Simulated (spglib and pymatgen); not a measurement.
Film: ZrBrN, R-3m, hexagonal axes (No. 166), a = b = 3.6541 Å, c = 30.4524 Å, α = β = 90.00°, γ = 120.00°.

Substrate: GaN, P6₃mc (No. 186), a = b = 3.1889 Å, c = 5.1924 Å, α = β = 90.00°, γ = 120.00°; face (100).

### Question
Find a small coincidence cell for low-index faces of ZrBrN on GaN (100), and its misfit.

### Answer
This is not unique; one that fits is lattice matching after Zur and McGill, cells up to 250 Å², about 3 % in length and 1 % in angle, strain as put on the film; geometry alone, chemistry at the interface ignored.

```csv
film face,film meshes,substrate meshes,area (Å²),side 1 (Å),side 2 (Å),angle (°),strain 1 (%),strain 2 (%)
(001),14,10,165.6,6.38,25.96,90.0,+0.8,+1.5
(100),none,–,–,–,–,–,–,–
(110),3,12,198.7,6.38,31.15,90.0,+0.8,+2.3
(012),6,14,231.8,10.38,22.32,90.0,+0.2,+1.8
```

GaN: Coordinates from mp-804 of the Materials Project (computed, not measured).

Coordinates from mp-541912 of the Materials Project (computed, not measured). By spglib and pymatgen, symprec 0.01 Å.
